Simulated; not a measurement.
Input (PBE0/def2-TZVP):

Input for the program:
```yaml
crystal:
  periodic: [false, false, false]
  atoms:
    - {symbol: C, position_ang: [1.96601888, -0.04946700, 0.02348370]}
    - {symbol: C, position_ang: [0.57907771, -0.38130044, -0.23869574]}
    - {symbol: O, position_ang: [0.32078892, -1.40999237, -0.93508615]}
    - {symbol: C, position_ang: [-0.57244963, 0.50190317, 0.31965868]}
    - {symbol: O, position_ang: [-0.22203995, 1.44806459, 0.96342809]}
    - {symbol: C, position_ang: [-1.97955507, 0.09928933, 0.00949435]}
    - {symbol: H, position_ang: [2.14831392, 0.97650191, -0.32277561]}
    - {symbol: H, position_ang: [2.65476464, -0.75609138, -0.42993541]}
    - {symbol: H, position_ang: [2.10704285, 0.01662186, 1.11044446]}
    - {symbol: H, position_ang: [-2.16167286, 0.09446527, -1.07086697]}
    - {symbol: H, position_ang: [-2.20426509, -0.89614213, 0.40823284]}
    - {symbol: H, position_ang: [-2.65815279, 0.81412665, 0.46870619]}
    - {symbol: H, position_ang: [-0.63457375, -1.57661035, -1.07418699]}
basis:
  gaussian:
    orbitals: def2-TZVP
hamiltonian:
  xc: {name: PBE0}
total_charge: 1
```

Output:

```
Functional definition: PBE0
integrals: 0.15 GiB planned
1330 factors; their error is unknown
0.33 GiB of the device are held for the grids
1.23 GiB of device memory are held for the factors and their scratch space
mean field: 1.17 GiB planned
mean field evaluation 1: about -8327.8942 eV, gradient 8.6e1 eV
mean field evaluation 2: about -8320.9659 eV, gradient 1.1e2 eV
mean field evaluation 4: about -8341.6339 eV, gradient 4.3e0 eV
mean field evaluation 8: about -8341.6687 eV, gradient 1.8e-1 eV
mean field evaluation 16: about -8341.6680 eV, gradient 1.4e-4 eV
mean field -8341.66797878 eV, -306.5506440346 hartree, gradient 5.6e-5 eV, S^2 0.000000; 0 other end points of the search recorded, 0 dependent functions left out
reference -8341.66800760 eV, -306.5506450936 hartree; 23, 23 occupied and 205, 205 virtual orbitals, 1330 factors
Total energy: -8341.66800760 eV, -306.5506450936 hartree
```

It need not be the lowest isomer of its formula.
